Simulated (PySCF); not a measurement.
Gas-phase reaction: 2 SnH2F2 + Cl2 + 2 HF ⇌ 2 SnH3Cl + 6 F

Computed with PySCF (xtb for GFN2) and rigid-rotor harmonic-oscillator thermochemistry at 1 bar. † marks an energy on the PBE0/def2-TZVP geometry and frequencies; other levels use their own. CCSD(T) freezes the core. Open shells (unrestricted): F (multiplicity 2, electronic degeneracy 6); the rest are closed-shell singlets. GFN2 has no spin-polarisation term. Spin-orbit splitting is ignored; it lowers the true energy and changes the entropy of F. B3LYP is the form with VWN-RPA correlation. Sn: scalar-relativistic def2 core potential, no spin-orbit coupling. SnH2F2, SnH3Cl: computed as isolated molecules; such fragments, hydroxides, amides, oligomers or adducts are transient or little studied in the gas. CCSD(T) isn't extrapolated to the basis-set limit; its ΔH°(298 K) is 1702.1 kJ in def2-SVP and 1866.5 kJ in def2-TZVPP. The harmonic model lacks anharmonicity and excited electronic states, which grow with temperature; levels with a mode under 35 cm⁻¹ are left out.

| level | ΔE electronic, kJ | ΔH°(298 K), kJ | ΔS°(298 K), J/K | ΔG°(2500 K), kJ |
|---|---|---|---|---|
| B3LYP/def2-TZVP† | 1918 | 1893 | 361 | 933 |
| CCSD(T)/def2-TZVPP† | 1892 | 1866 | 361 | 906 |
| GFN2-xTB | 1700 | 1683 | 337 | 799 |
| PBE/def2-SVP | 1974 | 1951 | 358 | 998 |
| PBE0/def2-QZVP† | 1922 | 1897 | 361 | 937 |
| PBE0/def2-SVP† | 1789 | 1764 | 361 | 804 |
| PBE0/def2-TZVP | 1890 | 1865 | 361 | 905 |
| LDA/def2-TZVP† | 2415 | 2390 | 361 | 1429 |
| ωB97M-V/def2-TZVP† | 1934 | 1909 | 361 | 949 |
| ωB97X-V/def2-TZVP† | 1927 | 1902 | 361 | 942 |
ΔH° is lowest at GFN2-xTB and highest at LDA/def2-TZVP†. No reference value is set beside these.
